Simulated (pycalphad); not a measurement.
All values are pycalphad results on the COST 507 light-alloy database (1999) (1 atm), not direct measurements. These are 1990s assessments: newer ones move some temperatures and phases. Diffusion is slow at the low end, where real alloys seldom reach equilibrium.

Problem. How does the equilibrium phase assembly of Y-6.7Cu (at.%) change on cooling from 1950 K to 525 K?

Solution. 
| T (K) | phases above | phases below |
|---|---|---|
| 1700.9 | liquid | hcp + liquid |
| 1070.0 | hcp + liquid | CUY + hcp |
Changes were sought between steps of 75 K, so a narrower field can be missed.

Database names, with the compositions (at.%) that they take in these runs: CUY: Y 50 Cu 50.
